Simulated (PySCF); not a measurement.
Isomers of C2H5NO. All species are isolated molecules in the gas phase. One relaxed conformer stands for each flexible species; it need not be the lowest. Strings in code marks are SMILES.

Calculation: B3LYP-D3(BJ)/def2-TZVP in PySCF. B3LYP has the VWN-RPA correlation part, as in Gaussian. 

```
species                                                HOMO–LUMO gap (eV)  HOMO (eV)
-----------------------------------------------------  ------------------  ---------
`C=NCO` (C–N–C–O torsion -130°, N–C–O–H torsion -47°)                6.59      -7.52
`C1NCO1`                                                             7.20      -6.55
`C/N=C/O` (N–C–O–H torsion 0°)                                       7.69      -7.43
`C(=N/C)/O` (N–C–O–H torsion 0°)                                     7.48      -7.32
`OC(=C)N`                                                            6.41      -5.97
`CNC=O` (C–N–C–O torsion 0°)                                         7.63      -7.23
`[H]/N=C\OC` (C–O–C–N torsion 0°)                                    8.08      -7.79
`[H]/N=C/CO` (N–C–C–O torsion 0°, C–C–O–H torsion 0°)                6.87      -7.58
```
